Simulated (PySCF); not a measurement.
Gas-phase reaction: 4 GaCl + 3 H₂ = 2 GaCl₂ + 2 GaH₃

Energies from PySCF, thermal terms from the rigid-rotor harmonic-oscillator model, ideal gas at 1 bar. † marks an energy on the PBE0/def2-TZVP geometry and frequencies; other levels use their own. 6-31G* has spherical d functions here. Open shells (unrestricted): GaCl₂ (multiplicity 2); the rest are closed-shell singlets. B3LYP is the form with VWN-RPA correlation. Ga: all electrons, no relativistic terms. GaCl₂, GaH₃: computed as isolated molecules; such fragments, hydroxides, amides, oligomers or adducts are transient or little studied in the gas. The harmonic model lacks anharmonicity and excited electronic states, which grow with temperature; levels with a mode under 35 cm⁻¹ are left out. Soft modes under 120 cm⁻¹ make the harmonic entropy rough for GaCl₂.

ΔH° and ΔS° at 298 K: B3LYP/def2-TZVP† 292 kJ, -310 J/K; BLYP/def2-TZVP† 341 kJ, -310 J/K; HF/6-31G* 150 kJ, -314 J/K; HF/def2-TZVP† 151 kJ, -310 J/K.

Problem. With the heat capacities included, give log10 K (1 bar) at 500, 800, 1600, 1800, 2000 K from B3LYP/def2-TZVP†, BLYP/def2-TZVP†, HF/6-31G*, HF/def2-TZVP†.

Solution. 
```json
[
 {"T (K)": "500", "B3LYP/def2-TZVP†": "-46.9", "BLYP/def2-TZVP†": "-51.9", "HF/6-31G*": "-32.3", "HF/def2-TZVP†": "-32.1"},
 {"T (K)": "800", "B3LYP/def2-TZVP†": "-35.7", "BLYP/def2-TZVP†": "-38.8", "HF/6-31G*": "-26.7", "HF/def2-TZVP†": "-26.4"},
 {"T (K)": "1600", "B3LYP/def2-TZVP†": "-26.2", "BLYP/def2-TZVP†": "-27.8", "HF/6-31G*": "-21.9", "HF/def2-TZVP†": "-21.6"},
 {"T (K)": "1800", "B3LYP/def2-TZVP†": "-25.1", "BLYP/def2-TZVP†": "-26.5", "HF/6-31G*": "-21.3", "HF/def2-TZVP†": "-21.0"},
 {"T (K)": "2000", "B3LYP/def2-TZVP†": "-24.2", "BLYP/def2-TZVP†": "-25.4", "HF/6-31G*": "-20.8", "HF/def2-TZVP†": "-20.5"}
]
```
